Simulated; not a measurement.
Molecule: C$_{2}$H$_{2}$Cl$_{2}$, charge 0, multiplicity 1. SMILES: C=C(Cl)Cl
Coordinates optimised at B3LYP-D3(BJ)/def2-TZVP:
```xyz
6

C     -1.7321    -0.0381     0.2072
C     -0.4194    -0.0092     0.0502
Cl     0.5580    -1.4386     0.0439
Cl     0.4690     1.4611    -0.1668
H     -2.3035     0.8781     0.2047
H     -2.2465    -0.9781     0.3396
```
Charge 0, spin multiplicity 1.

Parts of the frozen-core correlation energy in cc-pV(Q+d)Z (hartree). Frozen orbitals: 12; correlated occupied orbitals by spin: 12 and 12; virtual: 274 and 274. No spin-orbit coupling. No relativistic terms. The restricted reference is unstable.

```csv
term,value
reference (HF),-995.94473
MP2 opposite-spin,-0.57800
MP2 same-spin,-0.18172
CCSD correlation,-0.79305
(T),-0.04068
T1 diagnostic,0.010
largest doubles amplitude,0.085
```
